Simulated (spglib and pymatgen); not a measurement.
Here is the system:

```yaml
crystal:
  lattice:
    - [2.50920, 1.44869, 4.43138]
    - [-2.50920, 1.44869, 4.43138]
    - [0.00000, -2.89737, 4.43138]
  atoms:
    - { symbol: Mg, position: [0.50000, 0.50000, 0.50000] }
    - { symbol: Co, position: [0.00000, 0.00000, 0.00000] }
    - { symbol: F, position: [0.35436, 0.75980, 0.12639] }
    - { symbol: F, position: [0.64564, 0.24020, 0.87361] }
    - { symbol: F, position: [0.75980, 0.12639, 0.35436] }
    - { symbol: F, position: [0.24020, 0.87361, 0.64564] }
    - { symbol: F, position: [0.12639, 0.35436, 0.75980] }
    - { symbol: F, position: [0.87361, 0.64564, 0.24020] }
```

### Question
What is the symmetry of this crystal? Give space group, standard cell and sites.

### Answer
Trigonal, point group -3, Pearson symbol hR8; the primitive cell holds 8 atoms. Sites, in one of the equivalent choices of origin:

Space group R-3, hexagonal axes (No. 148); a = b = 5.018 Å, c = 13.294 Å, α = β = 90.00°, γ = 120.00°

| atom | site | symmetry | x | y | z |
|---|---|---|---|---|---|
| Mg | 3b | -3. | 0.0000 | 0.0000 | 0.5000 |
| Co | 3a | -3. | 0.0000 | 0.0000 | 0.0000 |
| F | 18f | 1 | 0.3925 | 0.0130 | 0.2531 |

Coordinates from mp-1443950 of the Materials Project (computed, not measured). (spglib and pymatgen; tolerance 0.01 Å.)
